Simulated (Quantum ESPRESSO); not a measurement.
**Quick settings and what they miss: MnBr₂ (P1, 3 atoms in the cell)**

Self-consistent single point.

```xyz
3
Lattice="3.8714 0.0000 0.0000 -1.9357 3.3527 0.0000 0.0000 0.0000 6.4834" Properties=species:S:1:pos:R:3 pbc="T T T"
Mn     0.1376    -0.0820    -0.0337
Br    -0.0645     2.3220     1.5804
Br     1.8626     1.1128     4.9367
```
Moments meant for the start (each program seeds them in its own way; μB, in the order of the atoms Mn Br Br): 4.0 0.0 0.0.

Method of the run: LDA (PZ), GBRV 1.5 ultrasoft (LDA) pseudopotentials (plane waves; Quantum ESPRESSO 7.5).

Base settings: ecutwfc = 50 Ry; ecutrho = 400 Ry; occupations = smearing; smearing = gauss; degauss = 0.00147 Ry; nspin = 2; potentials = {Mn: mn_lda_v1.5.uspp.F.UPF, Br: br_lda_v1.4.uspp.F.UPF}; K_POINTS = automatic 5 5 3 0 0 0; conv_thr = 1e-11 Ry; mixing_beta = 0.3.

Tight run (finer mesh or higher cutoff; not a proven limit): ecutwfc: 50 Ry → 70 Ry; ecutrho: 400 Ry → 560 Ry; conv_thr: 1e-11 Ry → 7.3e-11 Ry; K_POINTS: automatic 5 5 3 0 0 0 → automatic 7 7 5 0 0 0. It gave top of the valence band (on the code's own zero) 4.05 eV; gap on the k-point mesh 1.33 eV; pressure -4.10 GPa; largest force (vector length) 0.689 eV/Å; size of the cell's spin moment 5.00 μB; site moments (μB, in the program's spheres or projections) Mn 4.31, Br 0.11, Br 0.11.

Quick runs, as changes from the base:
- A: the base itself
- B: ecutwfc: 50 Ry → 30 Ry; ecutrho: 400 Ry → 240 Ry; smearing: gauss → cold; degauss: 0.00147 Ry → 0.019992 Ry; pseudopotentials: {Mn: mn_lda_v1.5.uspp.F.UPF, Br: br_lda_v1.4.uspp.F.UPF} → {Mn: mn_pbesol_v1.5.uspp.F.UPF, Br: br_pbesol_v1.4.uspp.F.UPF}; K_POINTS: automatic 5 5 3 0 0 0 → automatic 1 1 1 0 0 0 [PBEsol]
- C: ecutwfc: 50 Ry → 40 Ry; ecutrho: 400 Ry → 320 Ry; pseudopotentials: {Mn: mn_lda_v1.5.uspp.F.UPF, Br: br_lda_v1.4.uspp.F.UPF} → {Mn: mn_pbesol_v1.5.uspp.F.UPF, Br: br_pbesol_v1.4.uspp.F.UPF}; K_POINTS: automatic 5 5 3 0 0 0 → automatic 2 2 2 0 0 0 [PBEsol]…

Dashes: gap of B, left out as unsure on this mesh or at this smearing; time of B, under 30 s.

Gaps are read on each run's own mesh, which may miss the band edges.

† marks runs with another functional, U, potentials or spin treatment: their distance from the tight run is not a convergence error alone.

The count of work is k-points × plane waves × bands × iterations; it is no time. Core times come from one kind of shared machine and are given to one figure; runs under 30 s give none.

The starting cell comes from a database of computed structures (which also holds hypothetical and non-ambient phases and stackings), without a prior relaxation at this level. Its atoms were displaced at random from the sites of space group no. 164. With one magnetic atom in the cell only a parallel order is possible. In the base run, with a pressure of about -4 GPa the cell is away from its equilibrium volume at this level.

```tsv
run	pressure less tight (GPa)	largest miss in a force vector (eV/Å)	gap on the mesh less tight (eV)	count of work / tight	core time / tight (rough)
A	0.02	0.003	0.024	0.19	0.2
B†	15.30	0.945	–	0.0031	–
C†	4.43	0.069	0.224	0.035	0.1
```

Left out of this page: 3 runs of the series outside the window shown, repeating another row's setting, or not comparable.
